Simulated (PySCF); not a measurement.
Gas-phase reaction: 2 SiCl3NH2 + H3SiSiCl3 = 2 NH3 + HCl + 4 SiCl2

Method: PySCF energies plus ideal-gas RRHO corrections (1 bar). † marks an energy on the PBE0/def2-TZVP geometry and frequencies; other levels use their own. 6-31G* has spherical d functions here. All species are closed-shell singlets. SiCl3NH2, H3SiSiCl3: computed as isolated molecules; such fragments, hydroxides, amides, oligomers or adducts are transient or little studied in the gas.

PBE/def2-TZVP† gives ΔH°(298 K) = 723 kJ.

### Question
What do HF/6-31G*, r2SCAN/def2-TZVP†, PBE/def2-SVP give?

### Answer
HF/6-31G*: 788 kJ; r2SCAN/def2-TZVP†: 855 kJ; PBE/def2-SVP: 743 kJ. For scale, ΔH°(298 K) is 723 kJ at this level, 783 kJ at ωB97M-V/def2-TZVP†, and runs from 610 to 870 kJ over the 19 levels computed.
